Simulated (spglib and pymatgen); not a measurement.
# Tl₂CoI₄: a form to analyse

```yaml
crystal:
  lattice:
    - [7.75770, 0.00000, 0.00000]
    - [0.00000, 8.01333, 0.00000]
    - [-3.02334, 0.00000, 9.09093]
  atoms:
    - { symbol: Tl, position: [0.22357, 0.75000, 0.55246] }
    - { symbol: Tl, position: [0.77643, 0.25000, 0.44754] }
    - { symbol: Tl, position: [0.25854, 0.75000, 0.06936] }
    - { symbol: Tl, position: [0.74146, 0.25000, 0.93064] }
    - { symbol: Co, position: [0.78314, 0.75000, 0.70474] }
    - { symbol: Co, position: [0.21686, 0.25000, 0.29526] }
    - { symbol: I, position: [0.60203, 0.75000, 0.42758] }
    - { symbol: I, position: [0.39797, 0.25000, 0.57242] }
    - { symbol: I, position: [0.99802, 0.99810, 0.23304] }
    - { symbol: I, position: [0.00198, 0.00190, 0.76696] }
    - { symbol: I, position: [0.00198, 0.49810, 0.76696] }
    - { symbol: I, position: [0.99802, 0.50190, 0.23304] }
    - { symbol: I, position: [0.58224, 0.75000, 0.87409] }
    - { symbol: I, position: [0.41776, 0.25000, 0.12591] }
```

Problem. Write the same structure as an XYZ file.

Solution. 
```xyz
14
Lattice="7.7577 0.0000 0.0000 0.0000 8.0133 0.0000 -3.0233 0.0000 9.0909" Properties=species:S:1:pos:R:3 pbc="T T T"
Tl     0.0641     6.0100     5.0224
Tl     4.6702     2.0033     4.0686
Tl     1.7960     6.0100     0.6305
Tl     2.9384     2.0033     8.4604
Co     3.9447     6.0100     6.4067
Co     0.7897     2.0033     2.6842
I      3.3776     6.0100     3.8871
I      1.3567     2.0033     5.2038
I      7.0378     7.9981     2.1186
I     -2.3034     0.0152     6.9724
I     -2.3034     3.9914     6.9724
I      7.0378     4.0219     2.1186
I      1.8742     6.0100     7.9463
I      2.8602     2.0033     1.1446
```

Structure: Materials Project mp-1208175, relaxed with DFT. Worked out with spglib and pymatgen to 0.01 Å.
